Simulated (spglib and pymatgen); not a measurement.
Space group Fm-3m (No. 225); a = 9.9112 Å, b = 9.9112 Å, c = 9.9112 Å, α = 90.00°, β = 90.00°, γ = 90.00°

```csv
atom,site,symmetry,x,y,z
Cs,8c,-43m,0.2500,0.2500,0.2500
Cs,4b,m-3m,0.5000,0.5000,0.5000
Y,4a,m-3m,0.0000,0.0000,0.0000
F,24e,4m.m,0.0000,0.0000,0.2182
```

Problem. Which lines does a powder of this crystal give with neutron radiation (λ = 1.5401 Å)?

Solution. Simulated powder pattern, neutron, λ = 1.5401 Å (kinematic, ideal powder, no thermal factors, coherent scattering alone; the 30 strongest lines at most, above 1 %, up to 2θ = 90°):

```json
[
 {"2θ (°)": "15.47", "I/Imax (%)": "19", "hkl": "(111)"},
 {"2θ (°)": "17.88", "I/Imax (%)": "27", "hkl": "(200)"},
 {"2θ (°)": "25.39", "I/Imax (%)": "27", "hkl": "(220)"},
 {"2θ (°)": "31.23", "I/Imax (%)": "49", "hkl": "(222)"},
 {"2θ (°)": "36.21", "I/Imax (%)": "100", "hkl": "(400)"},
 {"2θ (°)": "39.59", "I/Imax (%)": "7.6", "hkl": "(331)"},
 {"2θ (°)": "40.66", "I/Imax (%)": "13", "hkl": "(420)"},
 {"2θ (°)": "44.74", "I/Imax (%)": "11", "hkl": "(422)"},
 {"2θ (°)": "47.62", "I/Imax (%)": "30", "hkl": "(511)+(333)"},
 {"2θ (°)": "52.15", "I/Imax (%)": "93", "hkl": "(440)"},
 {"2θ (°)": "54.73", "I/Imax (%)": "7.8", "hkl": "(531)"},
 {"2θ (°)": "55.57", "I/Imax (%)": "11", "hkl": "(600)+(442)"},
 {"2θ (°)": "58.86", "I/Imax (%)": "25", "hkl": "(620)"},
 {"2θ (°)": "62.04", "I/Imax (%)": "28", "hkl": "(622)"},
 {"2θ (°)": "65.13", "I/Imax (%)": "38", "hkl": "(444)"},
 {"2θ (°)": "67.40", "I/Imax (%)": "28", "hkl": "(551)+(711)"},
 {"2θ (°)": "68.15", "I/Imax (%)": "14", "hkl": "(640)"},
 {"2θ (°)": "71.10", "I/Imax (%)": "27", "hkl": "(642)"},
 {"2θ (°)": "73.28", "I/Imax (%)": "24", "hkl": "(731)+(553)"},
 {"2θ (°)": "76.86", "I/Imax (%)": "22", "hkl": "(800)"},
 {"2θ (°)": "78.98", "I/Imax (%)": "18", "hkl": "(733)"},
 {"2θ (°)": "79.69", "I/Imax (%)": "8.0", "hkl": "(644)+(820)"},
 {"2θ (°)": "82.49", "I/Imax (%)": "14", "hkl": "(660)+(822)"},
 {"2θ (°)": "84.58", "I/Imax (%)": "12", "hkl": "(555)+(751)"},
 {"2θ (°)": "85.27", "I/Imax (%)": "9.8", "hkl": "(662)"},
 {"2θ (°)": "88.04", "I/Imax (%)": "66", "hkl": "(840)"}
]
```

Structure: Materials Project mp-1113151, relaxed with DFT. (spglib and pymatgen; tolerance 0.01 Å.)
